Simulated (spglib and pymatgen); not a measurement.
Dy5Si3C in P6₃/mcm

Space group P6₃/mcm (No. 193); a = b = 8.4643 Å, c = 6.3824 Å, α = β = 90.00°, γ = 120.00°

```
atom  site  symmetry       x       y       z
----  ----  --------  ------  ------  ------
Dy      4d       3.2  0.3333  0.6667  0.0000
Dy      6g       m2m  0.2240  0.2240  0.2500
Si      6g       m2m  0.5928  0.5928  0.2500
C       2b      -3.m  0.0000  0.0000  0.0000
```

The cell is strained by -3 % along [111]; perpendicular directions and fractional coordinates are kept.

Problem. Which space group has the crystal after this change?

Solution. Monoclinic, point group 2/m (order 4, from 24), Pearson symbol mS36. Geometry alone; nothing is said of energy. Sites in one of the equivalent settings:

Space group C2/m (No. 12); a = 8.303 Å, b = 14.661 Å, c = 6.314 Å, α = 90.00°, β = 91.68°, γ = 90.00°

| atom | site | symmetry | x | y | z |
|---|---|---|---|---|---|
| Dy | 4g | 2 | 0.0000 | 0.3333 | 0.0000 |
| Dy | 4h | 2 | 0.5000 | 0.1667 | 0.5000 |
| Dy | 4i | m | 0.2240 | 0.0000 | 0.2500 |
| Dy | 8j | 1 | 0.1120 | 0.1120 | 0.7500 |
| Si | 4i | m | 0.0928 | 0.5000 | 0.2500 |
| Si | 8j | 1 | 0.2036 | 0.2036 | 0.2500 |
| C | 2a | 2/m | 0.0000 | 0.0000 | 0.0000 |
| C | 2c | 2/m | 0.5000 | 0.5000 | 0.5000 |

Structure: Materials Project mp-1105665, relaxed with DFT. Analysis: spglib and pymatgen, 0.01 Å.
